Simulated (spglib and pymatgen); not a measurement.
Consider the following.

```
YPO4
1.0
   -3.44492     3.44492     3.01187
    3.44492    -3.44492     3.01187
    3.44492     3.44492    -3.01187
Y P O
2 2 8
Direct
  0.00000   0.00000   0.00000
  0.75000   0.25000   0.50000
  0.25000   0.75000   0.50000
  0.50000   0.50000   0.00000
  0.16640   0.34105   0.82535
  0.09105   0.76570   0.67465
  0.51570   0.34105   0.17465
  0.09105   0.41640   0.32535
  0.58360   0.90895   0.67465
  0.65895   0.83360   0.17465
  0.23430   0.90895   0.32535
  0.65895   0.48430   0.82535
```

Question: Reduce this cell to its standard setting and name the space group.

Answer: Tetragonal, point group 4/mmm, Pearson symbol tI24; the primitive cell holds 12 atoms. Sites, in one of the equivalent choices of origin:

Space group I4₁/amd, origin choice 1 (No. 141); a = b = 6.890 Å, c = 6.024 Å, α = β = γ = 90.00°

```tsv
atom	site	symmetry	x	y	z
Y	4a	-4m2	0.0000	0.0000	0.0000
P	4b	-4m2	0.0000	0.0000	0.5000
O	16h	.m.	0.3254	0.0000	0.0911
```

The structure is the DFT-relaxed one (GGA, GGA+U or r2SCAN) of Materials Project entry mp-5132. Worked out with spglib and pymatgen to 0.01 Å.
